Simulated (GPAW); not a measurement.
**How far to go with the SCF threshold: MgSe (P3m1, 4 atoms in the cell)**

```
CELL_PARAMETERS angstrom
      4.23413     0.00000     0.00000
     -2.11707     3.66687     0.00000
      0.00000     0.00000     6.83717
ATOMIC_POSITIONS crystal
  Mg 0.66667 0.33333 0.50562
  Mg 0.33333 0.66667 0.99831
  Se 0.66667 0.33333 0.87669
  Se 0.33333 0.66667 0.37669
```

Method of the run: LDA (Perdew-Wang 92), GPAW PAW datasets LDA (gpaw-data 1.0.1) (plane waves; GPAW).

Base settings: mode = pw; ecut = 850 eV; xc = LDA; kpts = 3 3 2; mesh shift (steps) = 0 0 0; occupations.name = fixed-uniform; nbands = -8; convergence.bands = -6; symmetry.symmorphic = false; symmetry.tolerance = 0.0005.

Moved along: convergence.density, convergence.eigenstates.

The mesh stays at the base's, so the ladder's end is converged at best in this setting alone.

Only quantities that move along the ladder and can be compared are tabulated; the gap is left out on so coarse a mesh.

The count of work is k-points × plane waves × bands × iterations; it is no time. Core times come from one kind of shared machine, to one figure; runs under 30 s give none.

The starting cell comes from a database of computed structures (which also holds hypothetical and non-ambient phases and stackings), without a prior relaxation at this level. Its lattice was rescaled by up to half a per cent. One atom was moved a little off its site on purpose.

| convergence.energy | largest difference of a force vector from the last step's (eV/Å) | count of work / last | core time / last (rough) |
|---|---|---|---|
| 0.003 eV/electron | 0.010 | 0.25 | – |
| 0.0003 eV/electron | 0.004 | 0.29 | – |
| 3e-05 eV/electron | 0.000 | 0.36 | – |
| 3e-06 eV/electron | 0.000 | 0.41 | 0.4 |
| 3e-07 eV/electron | 0.000 | 0.48 | 0.4 |
| 3e-08 eV/electron | 0.000 | 0.54 | 0.5 |
| 3e-09 eV/electron | 0.000 | 0.59 | 0.4 |
| 3e-10 eV/electron | 0.000 | 0.66 | 0.6 |
| 3e-12 eV/electron | 0.000 | 0.82 | 0.6 |
| 3e-14 eV/electron | 0.000 | 1.0 | 1 |

Coarsest convergence.energy that holds the forces within 0.005 eV/Å of the last step, with all finer ones: 0.0003 eV/electron, at 0.29 of the last step's count of work; the step before is off by 0.010 eV/Å.
